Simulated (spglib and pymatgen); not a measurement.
# Sr₃(AlGe)₂: a form to analyse

Sr$_{3}$(AlGe)$_{2}$: orthorhombic, a = 4.2317 Å, b = 4.8656 Å, c = 19.2525 Å, α = 90.00°, β = 90.00°, γ = 90.00°.

Question: Compute d for (2 -1 3) and (2 -1 1) and their interplanar angle.

Answer: d(2 -1 3) = 1.857 Å, d(2 -1 1) = 1.931 Å, angle between normals 11.1°; both lie in the zone [120].

Question: Give the spacings of the planes (3 3 -2) and (3 -1 1) and the angle between them.

Answer: d(3 3 -2) = 1.058 Å, d(3 -1 1) = 1.351 Å, angle between normals 58.0°; both lie in the zone [1 -9 -12].

Question: Compute d for (1 -1 0) and (0 -1 2) and their interplanar angle.

Answer: d(1 -1 0) = 3.193 Å, d(0 -1 2) = 4.342 Å, angle between normals 54.1°; both lie in the zone [-2 -2 -1].

Coordinates from mp-10671 of the Materials Project (computed, not measured). Analysis: spglib and pymatgen, 0.01 Å.
